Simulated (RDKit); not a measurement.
Input for RDKit: MMFF94 on C3H6O (SMILES CCC=O), a point of a torsion scan.

```python
from rdkit import Chem
from rdkit.Chem import AllChem, rdDetermineBonds

blocks = [
'''10

C    -1.11540705   -0.25834414    0.06907110
C     0.13240161    0.61264702   -0.11535959
C     1.34617063   -0.26778407   -0.00235868
O     1.77148825   -0.96367772   -0.87970799
H    -1.11610981   -0.72322593    1.05272695
H    -2.01119034    0.34941598   -0.02817122
H    -1.13825392   -1.04094650   -0.68486324
H     0.10566840    1.05864731   -1.11117805
H     0.15879518    1.39903907    0.63829281
H     1.81110676   -0.27720870    1.00430278
''',
]
mol = None
for b in blocks:
    f = Chem.MolFromXYZBlock(b)
    rdDetermineBonds.DetermineBonds(f, charge=0)
    mol = f if mol is None else Chem.CombineMols(mol, f)
Chem.SanitizeMol(mol)
print(Chem.MolToSmiles(Chem.RemoveHs(mol)))
ff = AllChem.MMFFGetMoleculeForceField(mol, AllChem.MMFFGetMoleculeProperties(mol), nonBondedThresh=100.0, ignoreInterfragInteractions=False)
e = ff.CalcEnergy()
print(f'MMFF94 energy {e:.6f} kcal/mol')
```

Output:

```
CCC=O
MMFF94 energy 1.433395 kcal/mol
```

The run finished.

Cost: around 0.010 core-seconds (rough).
